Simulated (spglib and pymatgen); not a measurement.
Space group P2₁2₁2₁ (No. 19); a = 3.9957 Å, b = 6.7815 Å, c = 13.2176 Å, α = 90.00°, β = 90.00°, γ = 90.00°

```tsv
atom	site	symmetry	x	y	z
Sc	4a	1	0.2244	0.2822	0.1304
Ag	4a	1	0.0154	0.7873	0.1193
Se	4a	1	0.7234	0.0779	0.2255
Se	4a	1	0.2290	0.0289	0.9696
```

Q: Expand the sites to the full conventional cell.

A: 16 atoms, in fractional coordinates:

| atom | x | y | z |
|---|---|---|---|
| Sc | 0.2244 | 0.2822 | 0.1304 |
| Sc | 0.2756 | 0.7178 | 0.6304 |
| Sc | 0.7244 | 0.2178 | 0.8696 |
| Sc | 0.7756 | 0.7822 | 0.3696 |
| Ag | 0.0154 | 0.7873 | 0.1193 |
| Ag | 0.4846 | 0.2127 | 0.6193 |
| Ag | 0.5154 | 0.7127 | 0.8807 |
| Ag | 0.9846 | 0.2873 | 0.3807 |
| Se | 0.2234 | 0.4221 | 0.7745 |
| Se | 0.2766 | 0.5779 | 0.2745 |
| Se | 0.7234 | 0.0779 | 0.2255 |
| Se | 0.7766 | 0.9221 | 0.7255 |
| Se | 0.2290 | 0.0289 | 0.9696 |
| Se | 0.2710 | 0.9711 | 0.4696 |
| Se | 0.7290 | 0.4711 | 0.0304 |
| Se | 0.7710 | 0.5289 | 0.5304 |

Coordinates from mp-1105973 of the Materials Project (computed, not measured). (spglib and pymatgen; tolerance 0.01 Å.)
